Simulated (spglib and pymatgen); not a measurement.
Simulated powder pattern, Cu Kα1, λ = 1.54056 Å (kinematic, ideal powder, no thermal factors, no anomalous dispersion; the 14 strongest lines at most, above 1 %, up to 2θ = 90°):

| 2θ (°) | I/Imax (%) |
|---|---|
| 14.57 | 19 |
| 29.38 | 100 |
| 30.32 | 93 |
| 34.47 | 21 |
| 34.67 | 41 |
| 48.61 | 17 |
| 49.70 | 61 |
| 51.07 | 14 |
| 58.37 | 29 |
| 58.66 | 14 |
| 59.21 | 14 |
| 60.01 | 26 |
| 80.03 | 11 |
| 83.11 | 14 |

Q: Pick the candidate that matches the pattern.
A) Tb2MnSbO7, Imma (No. 74), a = 7.1481 Å, b = 7.4860 Å, c = 10.3976 Å, α = β = γ = 90.00°
B) Y3Mn2Sb3O14, R-3m, hexagonal axes (No. 166), a = b = 7.4747 Å, c = 17.4961 Å, α = β = 90.00°, γ = 120.00°
C) Pr3Mn2Sb3O14, R-3m, hexagonal axes (No. 166), a = b = 7.6145 Å, c = 17.8923 Å, α = β = 90.00°, γ = 120.00°
D) BaTb2Mn2O7, C2/m (No. 12), a = 5.6692 Å, b = 19.9226 Å, c = 5.6033 Å, α = γ = 90.00°, β = 90.01°

A: A, Tb2MnSbO7, Imma (No. 74), a = 7.1481 Å, b = 7.4860 Å, c = 10.3976 Å, α = β = γ = 90.00°

Other candidates: BaTb2Mn2O7, DFT-relaxed, Materials Project mp-554136; Pr3Mn2Sb3O14, DFT-relaxed, Materials Project mp-1192218; Y3Mn2Sb3O14, DFT-relaxed, Materials Project mp-1216224.

Coordinates from mp-1217713 of the Materials Project (computed, not measured). Analysis: spglib and pymatgen, 0.01 Å.
